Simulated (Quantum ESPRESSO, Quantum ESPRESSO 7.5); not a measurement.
## RbGeF3 (cubic perovskite type): gap and tunnelling decay against the lattice constant

Aim: the equilibrium lattice constant of RbGeF3 (cubic perovskite type), and how gap and tunnelling decay along [001] change around it.

Calculated with Quantum ESPRESSO 7.5; plane-wave DFT, PBE, GBRV ultrasoft pseudopotentials.

The structure was built from a prototype and need not be the compound's stable phase.

## (1) The starting structure

The structure is cubic, space group Pm-3m (No. 221). Conventional cell: a = 4.201 Å, b = 4.201 Å, c = 4.201 Å, α = 90.00°, β = 90.00°, γ = 90.00°. Rb has 12 F at 2.97 Å nearest. Nearest to F lie 2 Ge at 2.10 Å and 4 Rb at 2.97 Å. Nearest to Ge lie 6 F at 2.10 Å. Farther neighbours and most contacts between anions are not listed.

## (2) Self-consistent run, a = 4.201 Å

pwcond needs a cell whose third axis lies along the current and stands perpendicular to the other two.

a0.scf.in reads:

```
&control
  prefix = 'a0.scf'
  outdir = './out'
  pseudo_dir = './pseudo'
  calculation = 'scf'
  tprnfor = .true.
/
&system
  ibrav = 0
  nat = 5
  ntyp = 3
  ecutwfc = 40
  ecutrho = 200
  occupations = 'fixed'
  nbnd = 26
/
&electrons
  conv_thr = 1e-09
  mixing_beta = 0.6
  electron_maxstep = 120
/
ATOMIC_SPECIES
  Rb  85.4678  rb_pbe_v1.uspp.F.UPF
  F   18.9984  f_pbe_v1.4.uspp.F.UPF
  Ge  72.6300  ge_pbe_v1.4.uspp.F.UPF
CELL_PARAMETERS angstrom
  4.20100000000000 0.00000000000000 0.00000000000000
  0.00000000000000 4.20100000000000 0.00000000000000
  0.00000000000000 0.00000000000000 4.20100000000000
ATOMIC_POSITIONS crystal
  Rb  0.000000000000 0.000000000000 0.000000000000
  F   0.500000000000 0.500000000000 0.000000000000
  Ge  0.500000000000 0.500000000000 0.500000000000
  F   0.500000000000 0.000000000000 0.500000000000
  F   0.000000000000 0.500000000000 0.500000000000
K_POINTS automatic
  6 6 6 0 0 0
```

Launch:

```
OMP_NUM_THREADS=1 mpirun -n 2 pw.x -nk 2 -in a0.scf.in > a0.scf.out
```

The program printed:

```text
Program PWSCF v.7.5 starts
[citation notice left out]

     Parallel version (MPI & OpenMP), running on       2 processor cores
     Number of MPI processes:                 2
     Threads/MPI process:                     1

     MPI processes distributed on     1 nodes
[...]
Current dimensions of program PWSCF are:
     Max number of different atomic species (ntypx) = 10
     Max number of k-points (npk) =  40000
     Max angular momentum in pseudopotentials (lmaxx) =  4
     Message from routine setup:
     using ibrav=0 with symmetry is DISCOURAGED, use correct ibrav instead

     K-points division:     npool     =       2
     Subspace diagonalization in iterative solution of the eigenvalue problem:
     a serial algorithm will be used

     G-vector sticks info
     --------------------
     sticks:   dense  smooth     PW     G-vecs:    dense   smooth      PW
     Sum         997     793    241                23847    17071    2945

     Using Slab Decomposition

     bravais-lattice index     =            0
     lattice parameter (alat)  =       7.9387  a.u.
     unit-cell volume          =     500.3278 (a.u.)^3
     number of atoms/cell      =            5
     number of atomic types    =            3
     number of electrons       =        44.00
     number of Kohn-Sham states=           26
     kinetic-energy cutoff     =      40.0000  Ry
     charge density cutoff     =     200.0000  Ry
     scf convergence threshold =      1.0E-09
     mixing beta               =       0.6000
     number of iterations used =            8  plain     mixing
     Exchange-correlation=  SLA  PW   PBX  PBC
                           (   1   4   3   4   0   0   0)

     celldm(1)=   7.938739  celldm(2)=   0.000000  celldm(3)=   0.000000
     celldm(4)=   0.000000  celldm(5)=   0.000000  celldm(6)=   0.000000

     crystal axes: (cart. coord. in units of alat)
               a(1) = (   1.000000   0.000000   0.000000 )
               a(2) = (   0.000000   1.000000   0.000000 )
               a(3) = (   0.000000   0.000000   1.000000 )

     reciprocal axes: (cart. coord. in units 2 pi/alat)
               b(1) = (  1.000000  0.000000  0.000000 )
               b(2) = (  0.000000  1.000000  0.000000 )
               b(3) = (  0.000000  0.000000  1.000000 )

     PseudoPot. # 1 for Rb read from file:
     ./pseudo/rb_pbe_v1.uspp.F.UPF
     Pseudo is Ultrasoft + core correction, Zval =  9.0
     Generated by new atomic code, or converted to UPF format
     Using radial grid of  881 points,  6 beta functions with:
                l(1) =   0
                l(2) =   0
                l(3) =   1
                l(4) =   1
                l(5) =   2
                l(6) =   2
     Q(r) pseudized with  8 coefficients,  rinner =    1.900   1.900   1.900
                                                       1.900   1.900

     PseudoPot. # 2 for F  read from file:
     ./pseudo/f_pbe_v1.4.uspp.F.UPF
     Pseudo is Ultrasoft, Zval =  7.0
     Generated by new atomic code, or converted to UPF format
     Using radial grid of  799 points,  4 beta functions with:
                l(1) =   0
                l(2) =   0
                l(3) =   1
                l(4) =   1
     Q(r) pseudized with  8 coefficients,  rinner =    0.950   0.950   0.950

     PseudoPot. # 3 for Ge read from file:
     ./pseudo/ge_pbe_v1.4.uspp.F.UPF
     Pseudo is Ultrasoft + core correction, Zval = 14.0
     Generated by new atomic code, or converted to UPF format
     Using radial grid of  873 points,  6 beta functions with:
                l(1) =   0
                l(2) =   0
                l(3) =   1
                l(4) =   1
                l(5) =   2
                l(6) =   2
     Q(r) pseudized with  8 coefficients,  rinner =    1.400   1.400   1.400
                                                       1.400   1.400

     atomic species   valence    mass     pseudopotential
     Rb                9.00    85.46780     Rb( 1.00)
     F                 7.00    18.99840     F ( 1.00)
     Ge               14.00    72.63000     Ge( 1.00)

     48 Sym. Ops., with inversion, found

   Cartesian axes

     site n.     atom                  positions (alat units)
         1        Rb     tau(   1) = (   0.0000000   0.0000000   0.0000000  )
         2        F      tau(   2) = (   0.5000000   0.5000000   0.0000000  )
         3        Ge     tau(   3) = (   0.5000000   0.5000000   0.5000000  )
         4        F      tau(   4) = (   0.5000000   0.0000000   0.5000000  )
         5        F      tau(   5) = (   0.0000000   0.5000000   0.5000000  )

     number of k points=    20
                       cart. coord. in units 2pi/alat
        k(    1) = (   0.0000000   0.0000000   0.0000000), wk =   0.0092593
        k(    2) = (   0.0000000   0.0000000   0.1666667), wk =   0.0555556
        k(    3) = (   0.0000000   0.0000000   0.3333333), wk =   0.0555556
        k(    4) = (   0.0000000   0.0000000  -0.5000000), wk =   0.0277778
        k(    5) = (   0.0000000   0.1666667   0.1666667), wk =   0.1111111
        k(    6) = (   0.0000000   0.1666667   0.3333333), wk =   0.2222222
        k(    7) = (   0.0000000   0.1666667  -0.5000000), wk =   0.1111111
        k(    8) = (   0.0000000   0.3333333   0.3333333), wk =   0.1111111
        k(    9) = (   0.0000000   0.3333333  -0.5000000), wk =   0.1111111
        k(   10) = (   0.0000000  -0.5000000  -0.5000000), wk =   0.0277778
[...]
k(   20) = (  -0.5000000  -0.5000000  -0.5000000), wk =   0.0092593

     Dense  grid:    23847 G-vectors     FFT dimensions: (  36,  36,  36)

     Smooth grid:    17071 G-vectors     FFT dimensions: (  32,  32,  32)

     Estimated max dynamical RAM per process >      64.52 MB

     Estimated total dynamical RAM >     123.22 MB

     Check: negative core charge=   -0.000001

     Initial potential from superposition of free atoms

     starting charge      43.4936, renormalised to      44.0000

     negative rho (up, down):  6.947E-02 0.000E+00
     Starting wfcs are   31 randomized atomic wfcs

     total cpu time spent up to now is        1.4 secs

     per-process dynamical memory:    54.8 Mb

     Self-consistent Calculation

     iteration #  1     ecut=    40.00 Ry     beta= 0.60
     Davidson diagonalization with overlap
     ethr =  1.00E-02,  avg # of iterations =  2.0

     Threshold (ethr) on eigenvalues was too large:
     Diagonalizing with lowered threshold

     Davidson diagonalization with overlap
     ethr =  8.62E-04,  avg # of iterations =  1.0

     negative rho (up, down):  6.882E-02 0.000E+00

     total cpu time spent up to now is        2.3 secs

     total energy              =    -412.84352019 Ry
     estimated scf accuracy    <       0.36975821 Ry

     iteration #  2     ecut=    40.00 Ry     beta= 0.60
[...]
negative rho (up, down):  6.923E-02 0.000E+00

[...]
total energy              =    -412.95010177 Ry
     estimated scf accuracy    <       0.22374715 Ry

     iteration #  3     ecut=    40.00 Ry     beta= 0.60
[...]
negative rho (up, down):  6.958E-02 0.000E+00

[...]
total energy              =    -412.99328319 Ry
     estimated scf accuracy    <       0.00244319 Ry

     iteration #  4     ecut=    40.00 Ry     beta= 0.60
[...]
negative rho (up, down):  6.964E-02 0.000E+00

[...]
total energy              =    -412.99355563 Ry
     estimated scf accuracy    <       0.00019486 Ry

     iteration #  5     ecut=    40.00 Ry     beta= 0.60
[...]
negative rho (up, down):  6.960E-02 0.000E+00

[...]
total energy              =    -412.99359013 Ry
     estimated scf accuracy    <       0.00000541 Ry

     iteration #  6     ecut=    40.00 Ry     beta= 0.60
[...]
negative rho (up, down):  6.957E-02 0.000E+00

[...]
total energy              =    -412.99359179 Ry
     estimated scf accuracy    <       0.00000026 Ry

     iteration #  7     ecut=    40.00 Ry     beta= 0.60
[...]
negative rho (up, down):  6.956E-02 0.000E+00

[...]
total energy              =    -412.99359188 Ry
     estimated scf accuracy    <          2.8E-09 Ry

     iteration #  8     ecut=    40.00 Ry     beta= 0.60
[...]
negative rho (up, down):  6.956E-02 0.000E+00

[...]
End of self-consistent calculation

          k = 0.0000 0.0000 0.0000 (  2103 PWs)   bands (ev):

   -18.9044 -17.1665 -17.1665 -16.6765 -16.5754 -16.5754 -16.5754 -15.4468
   -15.4468  -3.0417  -3.0417  -3.0417   0.2792   0.2792   0.2792   2.7121
     2.7121   2.7121   2.7366   2.9563   2.9563   2.9563  12.6039  13.0251
    13.0251  15.2788

          k = 0.0000 0.0000 0.1667 (  2128 PWs)   bands (ev):

   -18.8873 -17.1660 -17.1213 -16.6513 -16.5760 -16.5760 -16.5754 -15.5553
   -15.4460  -3.0416  -3.0061  -3.0061  -0.0790   0.2779   0.2779   2.3278
     2.6631   2.6745   2.6745   2.9080   2.9080   3.9744  12.6622  13.2574
    13.4522  14.6894

          k = 0.0000 0.0000 0.3333 (  2140 PWs)   bands (ev):

   -18.8523 -17.1651 -17.0515 -16.5772 -16.5772 -16.5754 -16.5145 -15.8390
   -15.4445  -3.0404  -2.9320  -2.9320  -0.5851   0.2689   0.2689   2.0477
     2.5682   2.6253   2.6253   2.7911   2.7911   5.4386  12.0576  13.7611
    14.3113  14.3113

          k = 0.0000 0.0000-0.5000 (  2104 PWs)   bands (ev):

   -18.8343 -17.1646 -17.0315 -16.5778 -16.5778 -16.5753 -16.2744 -16.1379
   -15.4438  -3.0393  -2.8932  -2.8932  -0.7827   0.2606   0.2606   1.9375
     2.5221   2.6383   2.6383   2.6986   2.6986   6.2422  11.4608  14.0387
    14.1880  14.1880

          k = 0.0000 0.1667 0.1667 (  2135 PWs)   bands (ev):

   -18.8720 -17.1454 -17.0892 -16.6314 -16.5765 -16.5760 -16.5760 -15.6053
   -15.5010  -3.0602  -2.9836  -2.9736  -0.6426   0.2900   0.6784   2.1388
     2.5317   2.6320   2.7467   2.8557   2.9682   4.5334  12.8607  13.4019
    13.6124  14.5485

          k = 0.0000 0.1667 0.3333 (  2134 PWs)   bands (ev):

   -18.8408 -17.1384 -17.0063 -16.5777 -16.5771 -16.5759 -16.5111 -15.8614
   -15.5205  -3.0700  -2.9642  -2.9063  -1.1945   0.3101   0.9272   1.9258
     2.4501   2.5715   2.7300   2.7370   2.9217   5.7781  12.2087  13.6142
    14.2101  14.3052

[...]
highest occupied, lowest unoccupied level (ev):     9.5344   10.4739

!    total energy              =    -412.99359188 Ry
     estimated scf accuracy    <          1.7E-10 Ry

     The total energy is the sum of the following terms:
     one-electron contribution =    -223.71172048 Ry
     hartree contribution      =     143.87573659 Ry
     xc contribution           =     -99.74968825 Ry
     ewald contribution        =    -233.40791975 Ry

     convergence has been achieved in   8 iterations

     negative rho (up, down):  6.956E-02 0.000E+00

     Forces acting on atoms (cartesian axes, Ry/au):

     atom    1 type  1   force =     0.00000000    0.00000000    0.00000000
     atom    2 type  2   force =     0.00000000    0.00000000    0.00000000
     atom    3 type  3   force =     0.00000000    0.00000000    0.00000000
     atom    4 type  2   force =     0.00000000    0.00000000    0.00000000
     atom    5 type  2   force =     0.00000000    0.00000000    0.00000000

     Total force =     0.000000     Total SCF correction =     0.000000

[...]
=------------------------------------------------------------------------------=
   JOB DONE.
=------------------------------------------------------------------------------=
```

The job ended after 7.4 s (2 MPI ranks of Intel Xeon Platinum 8488C (Sapphire Rapids), shared host; peak memory 0.22 GiB).

Numbers from this step:

| Property | Result |
| --- | --- |
| free energy | -5619.0641 eV |
| valence top, on the run's zero | 9.534 eV |
| conduction bottom, on the run's zero | 10.47 eV |
| gap by band count | 0.9394 eV |

(Continued in part 2 of 4.)

[Logs are printed without paths, hosts, clocks, repeated set-up lines and the standing remarks that a program may print on its own settings, such as how far it seeks lower states.]

[Hosts, paths, dates, database ids (printed as entryN), source tags and the programs' standing remarks are cut or masked in the printed files.]

[Maps of the electrostatic potential energy from the unnamed code leave out the sawtooth potential of an applied field or a dipole correction, so their vacuum need not be flat; planar profiles and work functions include it.]
